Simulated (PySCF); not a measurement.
Gas-phase reaction: AlCH3 + H2 + (CH3)3N = Al(CH3)2NH2 + C2H6

Method: PySCF energies plus ideal-gas RRHO corrections (1 bar). † marks an energy on the PBE0/def2-TZVP geometry and frequencies; other levels use their own. MP2 and CCSD(T) freeze the core. 6-31G* has spherical d functions here. All species are closed-shell singlets. AlCH3, Al(CH3)2NH2: computed as isolated molecules; such fragments, hydroxides, amides, oligomers or adducts are transient or little studied in the gas. MP2 isn't extrapolated to the basis-set limit. CCSD(T) isn't extrapolated to the basis-set limit.

```json
[
 {"level": "CCSD(T)/def2-SVP†", "ΔH°(298 K), kJ": "(withheld)"},
 {"level": "HF/6-31G*", "ΔH°(298 K), kJ": "(withheld)"},
 {"level": "M06-2X/def2-TZVP†", "ΔH°(298 K), kJ": "-365"},
 {"level": "MP2/def2-SVP†", "ΔH°(298 K), kJ": "(withheld)"},
 {"level": "PBE0/def2-QZVP†", "ΔH°(298 K), kJ": "-377"},
 {"level": "r2SCAN/def2-TZVP†", "ΔH°(298 K), kJ": "-390"},
 {"level": "ωB97M-V/def2-TZVP†", "ΔH°(298 K), kJ": "-369"}
]
```

Question: Fill in the missing entries.

Answer: 
- CCSD(T)/def2-SVP†, ΔH°(298 K), kJ: -337
- HF/6-31G*, ΔH°(298 K), kJ: -339
- MP2/def2-SVP†, ΔH°(298 K), kJ: -362
